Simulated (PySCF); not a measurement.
Gas-phase reaction: 3 B2H6 + 2 C6H6 → 6 BH + 3 C4H8 (trans-2-butene)

Method: PySCF energies (xtb for GFN2) plus ideal-gas RRHO corrections (1 bar). † marks an energy on the PBE0/def2-TZVP geometry and frequencies; other levels use their own. MP2 freezes the core. 6-31G* has spherical d functions here. All species are closed-shell singlets. B3LYP is the form with VWN-RPA correlation. MP2 isn't extrapolated to the basis-set limit.

```
level               ΔH°(298 K), kJ
------------------  --------------
B3LYP/6-31G*                  2449
GFN2-xTB                         …
MP2/def2-SVP†                    …
MP2/def2-TZVPP†               2519
ωB97M-V/def2-TZVP†            2402
```

**Question.** What belongs in the gaps?

**Answer.** 
- GFN2-xTB, ΔH°(298 K), kJ: 2764
- MP2/def2-SVP†, ΔH°(298 K), kJ: 2514
